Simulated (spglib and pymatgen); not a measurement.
Film: Ti2O, P-3m1 (No. 164), a = b = 2.9541 Å, c = 4.8223 Å, α = β = 90.00°, γ = 120.00°.

Substrate: Cu, Fm-3m (No. 225), a = b = c = 3.5774 Å, α = β = γ = 90.00°; face (110).

### Question
Find a small coincidence cell for low-index faces of Ti2O on Cu (110), and its misfit.

### Answer
One answer among several that fit: lattice matching after Zur and McGill, cells up to 250 Å², about 3 % in length and 1 % in angle, strain as put on the film; geometry alone, chemistry at the interface ignored.

```json
[
 {"film face": "(001)", "film meshes": "5", "substrate meshes": "4", "area (Å²)": "36.2", "side 1 (Å)": "5.06", "side 2 (Å)": "7.59", "angle (°)": "70.5", "strain 1 (%)": "-1.1", "strain 2 (%)": "-2.9"},
 {"film face": "(100)", "film meshes": "7", "substrate meshes": "11", "area (Å²)": "99.5", "side 1 (Å)": "7.59", "side 2 (Å)": "13.14", "angle (°)": "86.3", "strain 1 (%)": "-0.5", "strain 2 (%)": "+0.4"},
 {"film face": "(110)", "film meshes": "3", "substrate meshes": "8", "area (Å²)": "72.4", "side 1 (Å)": "5.06", "side 2 (Å)": "14.31", "angle (°)": "90.0", "strain 1 (%)": "-1.1", "strain 2 (%)": "-1.1"},
 {"film face": "(012)", "film meshes": "5", "substrate meshes": "12", "area (Å²)": "108.6", "side 1 (Å)": "7.15", "side 2 (Å)": "15.18", "angle (°)": "90.0", "strain 1 (%)": "+1.8", "strain 2 (%)": "+2.8"}
]
```

Cu: Coordinates from mp-30 of the Materials Project (computed, not measured).

Coordinates from mp-1215 of the Materials Project (computed, not measured). Worked out with spglib and pymatgen to 0.01 Å.
